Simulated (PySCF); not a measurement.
Gas-phase reaction: TeF4 + H2 ⇌ H2Te + 4 F

Energies from PySCF, thermal terms from the rigid-rotor harmonic-oscillator model, ideal gas at 1 bar. † marks an energy on the PBE0/def2-TZVP geometry and frequencies. MP2 and CCSD(T) freeze the core. Open shells (unrestricted): F (multiplicity 2); the rest are closed-shell singlets. Spin-orbit splitting is ignored; it lowers the true energy and changes the entropy of F. Te: scalar-relativistic def2 core potential, no spin-orbit coupling. MP2 isn't extrapolated to the basis-set limit. CCSD(T) isn't extrapolated to the basis-set limit.

```
level                ΔH°(298 K), kJ
-------------------  --------------
BLYP/def2-TZVP†                1388
CCSD(T)/def2-TZVPP†             [?]
M06-2X/def2-TZVP†               [?]
MP2/def2-TZVPP†                1375
PBE0/def2-SVP†                  [?]
ωB97M-V/def2-TZVP†             1332
ωB97X-V/def2-TZVP†             1335
```

Question: Fill in the missing entries.

Answer: 
- CCSD(T)/def2-TZVPP†, ΔH°(298 K), kJ: 1261
- M06-2X/def2-TZVP†, ΔH°(298 K), kJ: 1348
- PBE0/def2-SVP†, ΔH°(298 K), kJ: 1185
